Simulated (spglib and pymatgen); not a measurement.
# GaAg(PSe₃)₂: a form to analyse

Input:

```
GaAg(PSe3)2
1.0
    6.39226     0.00000     0.00000
   -3.19613     5.53586     0.00000
    0.00000     0.00000    13.84501
Ga Ag P Se
2 2 4 12
Direct
  0.00000   0.00000   0.25000
  0.00000   0.00000   0.75000
  0.33333   0.66667   0.75000
  0.66667   0.33333   0.25000
  0.66667   0.33333   0.66980
  0.33333   0.66667   0.33020
  0.66667   0.33333   0.83020
  0.33333   0.66667   0.16980
  0.67947   0.98034   0.12632
  0.32053   0.01966   0.87368
  0.01966   0.69913   0.12632
  0.98034   0.30087   0.87368
  0.30087   0.32053   0.12632
  0.69913   0.67947   0.87368
  0.01966   0.32053   0.37368
  0.98034   0.67947   0.62632
  0.30087   0.98034   0.37368
  0.69913   0.01966   0.62632
  0.67947   0.69913   0.37368
  0.32053   0.30087   0.62632
```

Question: Reduce this cell to its standard setting and name the space group.

Answer: Trigonal, point group -3m, Pearson symbol hP20; the primitive cell holds 20 atoms. Sites, in one of the equivalent choices of origin:

Space group P-31c (No. 163); a = b = 6.392 Å, c = 13.845 Å, α = β = 90.00°, γ = 120.00°

```
atom  site  symmetry       x       y       z
----  ----  --------  ------  ------  ------
Ga      2a       3.2  0.0000  0.0000  0.2500
Ag      2d       3.2  0.6667  0.3333  0.2500
P       4f       3..  0.3333  0.6667  0.1698
Se     12i         1  0.0197  0.3205  0.3737
```

Structure: Materials Project mp-7008, relaxed with DFT. (spglib and pymatgen; tolerance 0.01 Å.)
